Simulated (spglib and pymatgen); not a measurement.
**Lu2B6Rh: a form to analyse**

Space group Pbam (No. 55); a = 9.039 Å, b = 11.357 Å, c = 3.574 Å, α = β = γ = 90.00°

| atom | site | symmetry | x | y | z |
|---|---|---|---|---|---|
| Lu | 4h | ..m | 0.3214 | 0.4138 | 0.5000 |
| Lu | 4h | ..m | 0.4444 | 0.1263 | 0.5000 |
| B | 4g | ..m | 0.1082 | 0.4705 | 0.0000 |
| B | 4g | ..m | 0.1331 | 0.3166 | 0.0000 |
| B | 4g | ..m | 0.0534 | 0.0652 | 0.0000 |
| B | 4g | ..m | 0.4819 | 0.2873 | 0.0000 |
| B | 4g | ..m | 0.2501 | 0.0792 | 0.0000 |
| B | 4g | ..m | 0.2951 | 0.2364 | 0.0000 |
| Rh | 4h | ..m | 0.1399 | 0.1793 | 0.5000 |

Primitive lattice vectors (Å):
```
 9.0386   0.0000   0.0000
 0.0000  11.3573   0.0000
 0.0000   0.0000   3.5745
```

Task: Compute the reciprocal basis b1, b2, b3 (a_i·b_j = 2π δ_ij).

Result: rows in 1/Å:
```
0.6952  0.0000  0.0000
0.0000  0.5532  0.0000
0.0000  0.0000  1.7578
```

Zone volume 0.6760 Å⁻³.

Task: Reduce the Γ-centred 5×4×12 Monkhorst–Pack mesh by symmetry and time reversal: how many points are left?

Result: 63 of 240.

Coordinates from mp-1211036 of the Materials Project (computed, not measured). (spglib and pymatgen; tolerance 0.01 Å.)
